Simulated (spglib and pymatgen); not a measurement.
## Cs$_{2}$NaAlH$_{6}$: one structure

```yaml
crystal:
  lattice:
    - [0.00000, 4.31296, 4.31296]
    - [4.31296, 0.00000, 4.31296]
    - [4.31296, 4.31296, 0.00000]
  atoms:
    - { symbol: Cs, position: [0.25000, 0.25000, 0.25000] }
    - { symbol: Cs, position: [0.75000, 0.75000, 0.75000] }
    - { symbol: Na, position: [0.50000, 0.50000, 0.50000] }
    - { symbol: Al, position: [0.00000, 0.00000, 0.00000] }
    - { symbol: H, position: [0.20876, 0.79124, 0.79124] }
    - { symbol: H, position: [0.79124, 0.20876, 0.20876] }
    - { symbol: H, position: [0.79124, 0.20876, 0.79124] }
    - { symbol: H, position: [0.20876, 0.79124, 0.20876] }
    - { symbol: H, position: [0.79124, 0.79124, 0.20876] }
    - { symbol: H, position: [0.20876, 0.20876, 0.79124] }
```

Question: Compute the reciprocal basis b1, b2, b3 (a_i·b_j = 2π δ_ij).

Answer: rows in 1/Å:
```
-0.7284   0.7284   0.7284
 0.7284  -0.7284   0.7284
 0.7284   0.7284  -0.7284
```

Zone volume 1.546 Å⁻³.

Question: How many irreducible k-points remain of a Γ-centred 7×7×7 mesh, with time reversal?

Answer: 20 of 343.

The structure is the DFT-relaxed one (GGA, GGA+U or r2SCAN) of Materials Project entry mp-989642. Worked out with spglib and pymatgen to 0.01 Å.
